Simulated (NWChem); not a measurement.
# C2H7FSi; SMILES C[SiH2]CF

```xyz
11

C     -1.0270     1.5349     0.1416
Si     0.6146     0.6629    -0.1724
C      0.4712    -1.1534     0.4134
F     -0.6154    -1.7463    -0.2410
H     -1.2237     1.6350     1.2281
H     -1.0488     2.5464    -0.3102
H     -1.8466     0.9346    -0.3026
H      0.9383     0.6613    -1.6426
H      1.7520     1.3159     0.5735
H      0.3043    -1.2090     1.5144
H      1.3941    -1.7370     0.1928
```
Atoms are numbered in this order, from 1.

Program: NWChem. Coordinates come from a PBE-D3(BJ)/def2-SVP optimisation. Total energies compare along this basis series because the functional is fixed.

| level | basis functions | energy (Ha) | highest occupied level (eV) | orbital gap (eV) | dipole (D) | relative time |
|---|---|---|---|---|---|---|
| PBE/def2-SVP | 95 | -469.1556 | -6.75 | 7.17 | 1.24 | 1 |
| PBE/def2-SVPD | 143 | -469.1759 | -7.05 | 6.76 | 1.40 | 3 |
| PBE/def2-TZVP | 172 | -469.4731 | -6.95 | 6.79 | 1.31 | 3 |
| PBE/def2-TZVPP | 233 | -469.4753 | -6.95 | 6.78 | 1.30 | 7 |

Times are rough ratios from one shared machine.
